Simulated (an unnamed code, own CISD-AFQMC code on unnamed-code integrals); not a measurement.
CH2O, SMILES `C=O` (charge 0, multiplicity 1).

Cartesian coordinates (Å):
```xyz
4

C     -0.0048     0.0006     0.0007
O      1.1698    -0.1447    -0.1676
H     -0.6997    -0.8605     0.0708
H     -0.4653     1.0047     0.0961
```
Charge 0, spin multiplicity 1.

Frozen-core correlation energies in cc-pVTZ at a geometry from PBE0-D3(BJ)/def2-TZVP, on an HF energy of -113.91229 Ha (<S^2> = 0.00). Wave-function levels are from the unnamed code, the walk from an own CISD-AFQMC code on the unnamed code integrals (time step 0.005/Ha, trial state from CCSD amplitudes, largest double 0.11).

| level | correlation energy (mHa) |
|---|---|
| MP2 | -394.5 |
| CCSD | -404.9 |
| CCSD(T) | -421.3 |

Q: What correlation energy does phaseless AFQMC give, and where does it lie among these levels?

A: -422.6 ± 0.4 mHa (one standard error). AFQMC minus each level: MP2 -28.1 mHa, CCSD -17.7 mHa, CCSD(T) -1.3 mHa.
